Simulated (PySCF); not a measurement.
Gas-phase reaction: 4 C3H8 = C2H2 (acetylene) + 5 C2H6

Energies from PySCF, thermal terms from the rigid-rotor harmonic-oscillator model, ideal gas at 1 bar. The comparison is the NASA 1993 polynomial table, which mixes measured and estimated data. † marks an energy on the PBE0/def2-TZVP geometry and frequencies. MP2 and CCSD(T) freeze the core. All species are closed-shell singlets. MP2 isn't extrapolated to the basis-set limit. CCSD(T) isn't extrapolated to the basis-set limit.

| level | ΔH°(298 K), kJ |
|---|---|
| table | 227.7 |
| CCSD(T)/def2-TZVPP† | ___ |
| HF/def2-TZVP† | ___ |
| MP2/def2-TZVPP† | 235.9 |
| PBE/def2-TZVP† | 235.0 |
| PBE0/def2-SVP† | 286.0 |
| LDA/def2-TZVP† | ___ |

Question: Complete the blanks.

Answer: 
- CCSD(T)/def2-TZVPP†, ΔH°(298 K), kJ: 229.3
- HF/def2-TZVP†, ΔH°(298 K), kJ: 189.6
- LDA/def2-TZVP†, ΔH°(298 K), kJ: 325.2
